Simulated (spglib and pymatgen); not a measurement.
```yaml
crystal:
  lattice:
    - [7.17761, 0.00000, 0.00000]
    - [0.00000, 4.25594, 0.00000]
    - [0.00000, 0.00000, 7.91239]
  atoms:
    - { symbol: Yb, position: [0.02708, 0.25000, 0.67718] }
    - { symbol: Yb, position: [0.97292, 0.75000, 0.32282] }
    - { symbol: Yb, position: [0.47292, 0.75000, 0.17718] }
    - { symbol: Yb, position: [0.52708, 0.25000, 0.82282] }
    - { symbol: Al, position: [0.14146, 0.25000, 0.06388] }
    - { symbol: Al, position: [0.85854, 0.75000, 0.93612] }
    - { symbol: Al, position: [0.35854, 0.75000, 0.56388] }
    - { symbol: Al, position: [0.64146, 0.25000, 0.43612] }
    - { symbol: Pd, position: [0.28288, 0.25000, 0.38162] }
    - { symbol: Pd, position: [0.71712, 0.75000, 0.61838] }
    - { symbol: Pd, position: [0.21712, 0.75000, 0.88162] }
    - { symbol: Pd, position: [0.78288, 0.25000, 0.11838] }
```

Question: Give the reciprocal lattice vectors (with 2π) and the volume of the Brillouin zone.

Answer: rows in 1/Å:
```
0.8754  0.0000  0.0000
0.0000  1.4763  0.0000
0.0000  0.0000  0.7941
```

Zone volume 1.026 Å⁻³.

Question: How many irreducible k-points remain of a Γ-centred 3×5×3 mesh, with time reversal?

Answer: 12 of 45.

The structure is the DFT-relaxed one (GGA, GGA+U or r2SCAN) of Materials Project entry mp-569338. Analysis: spglib and pymatgen, 0.01 Å.
